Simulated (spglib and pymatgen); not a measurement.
```cif
data_Cl18Ge6In6
_chemical_formula_sum 'In6 Ge6 Cl18'
_space_group_name_H-M_alt 'R3c :H'
_space_group_IT_number 161
_space_group_name_Hall 'R 3 -2"c'
_cell_length_a 7.88929
_cell_length_b 7.88929
_cell_length_c 19.09375
_cell_angle_alpha 90.000
_cell_angle_beta 90.000
_cell_angle_gamma 120.000
loop_
_atom_site_label
_atom_site_type_symbol
_atom_site_symmetry_multiplicity
_atom_site_Wyckoff_symbol
_atom_site_fract_x
_atom_site_fract_y
_atom_site_fract_z
_atom_site_occupancy
In1 In 6 a 0.00000 0.00000 0.21015 1
Ge1 Ge 6 a 0.00000 0.00000 0.01314 1
Cl1 Cl 18 b 0.04963 0.27593 0.08273 1
```

Q: Compute the powder pattern for Cu Kα1 radiation (λ = 1.54056 Å).

A: Simulated powder pattern, Cu Kα1, λ = 1.54056 Å (kinematic, ideal powder, no thermal factors, no anomalous dispersion; the 30 strongest lines at most, above 1 %, up to 2θ = 90°):

```json
[
 {"2θ (°)": "15.94", "d (Å)": "5.556", "I/Imax (%)": "84", "hkl": "(0 1 -1 2)"},
 {"2θ (°)": "22.52", "d (Å)": "3.945", "I/Imax (%)": "100", "hkl": "(1 1 -2 0)"},
 {"2θ (°)": "22.71", "d (Å)": "3.913", "I/Imax (%)": "57", "hkl": "(1 0 -1 4)"},
 {"2θ (°)": "26.56", "d (Å)": "3.353", "I/Imax (%)": "25", "hkl": "(1 1 -2 3)"},
 {"2θ (°)": "27.71", "d (Å)": "3.216", "I/Imax (%)": "27", "hkl": "(2 0 -2 2)"},
 {"2θ (°)": "28.02", "d (Å)": "3.182", "I/Imax (%)": "22", "hkl": "(0006)"},
 {"2θ (°)": "32.20", "d (Å)": "2.778", "I/Imax (%)": "75", "hkl": "(0 2 -2 4)"},
 {"2θ (°)": "35.04", "d (Å)": "2.559", "I/Imax (%)": "11", "hkl": "(2 1 -3 1)"},
 {"2θ (°)": "36.24", "d (Å)": "2.477", "I/Imax (%)": "79", "hkl": "(1 1 -2 6)"},
 {"2θ (°)": "39.54", "d (Å)": "2.277", "I/Imax (%)": "45", "hkl": "(3 0 -3 0)"},
 {"2θ (°)": "39.65", "d (Å)": "2.271", "I/Imax (%)": "55", "hkl": "(2 1 -3 4)"},
 {"2θ (°)": "39.98", "d (Å)": "2.253", "I/Imax (%)": "6.5", "hkl": "(0 1 -1 8)"},
 {"2θ (°)": "45.98", "d (Å)": "1.972", "I/Imax (%)": "22", "hkl": "(2 2 -4 0)"},
 {"2θ (°)": "48.97", "d (Å)": "1.859", "I/Imax (%)": "8.5", "hkl": "(3 1 -4 2)"},
 {"2θ (°)": "49.15", "d (Å)": "1.852", "I/Imax (%)": "26", "hkl": "(0 3 -3 6)+(3 0 -3 6)"},
 {"2θ (°)": "49.53", "d (Å)": "1.839", "I/Imax (%)": "19", "hkl": "(1 0 -1 10)"},
 {"2θ (°)": "51.87", "d (Å)": "1.761", "I/Imax (%)": "13", "hkl": "(1 3 -4 4)"},
 {"2θ (°)": "54.71", "d (Å)": "1.676", "I/Imax (%)": "20", "hkl": "(2 2 -4 6)"},
 {"2θ (°)": "55.05", "d (Å)": "1.667", "I/Imax (%)": "10", "hkl": "(0 2 -2 10)"},
 {"2θ (°)": "60.23", "d (Å)": "1.535", "I/Imax (%)": "26", "hkl": "(2 1 -3 10)"},
 {"2θ (°)": "62.21", "d (Å)": "1.491", "I/Imax (%)": "22", "hkl": "(4 1 -5 0)"},
 {"2θ (°)": "62.29", "d (Å)": "1.489", "I/Imax (%)": "16", "hkl": "(3 2 -5 4)"},
 {"2θ (°)": "62.93", "d (Å)": "1.476", "I/Imax (%)": "6.5", "hkl": "(1 1 -2 12)"},
 {"2θ (°)": "69.57", "d (Å)": "1.350", "I/Imax (%)": "18", "hkl": "(4 1 -5 6)+(1 4 -5 6)"},
 {"2θ (°)": "69.88", "d (Å)": "1.345", "I/Imax (%)": "13", "hkl": "(1 3 -4 10)"},
 {"2θ (°)": "76.34", "d (Å)": "1.246", "I/Imax (%)": "6.3", "hkl": "(2 4 -6 4)"},
 {"2θ (°)": "78.67", "d (Å)": "1.215", "I/Imax (%)": "7.7", "hkl": "(3 3 -6 6)"},
 {"2θ (°)": "78.96", "d (Å)": "1.212", "I/Imax (%)": "6.6", "hkl": "(3 2 -5 10)"},
 {"2θ (°)": "80.80", "d (Å)": "1.188", "I/Imax (%)": "6.5", "hkl": "(5 1 -6 4)"},
 {"2θ (°)": "89.51", "d (Å)": "1.094", "I/Imax (%)": "7.7", "hkl": "(5 2 -7 0)"}
]
```

Coordinates from mp-998569 of the Materials Project (computed, not measured). Analysis: spglib and pymatgen, 0.01 Å.
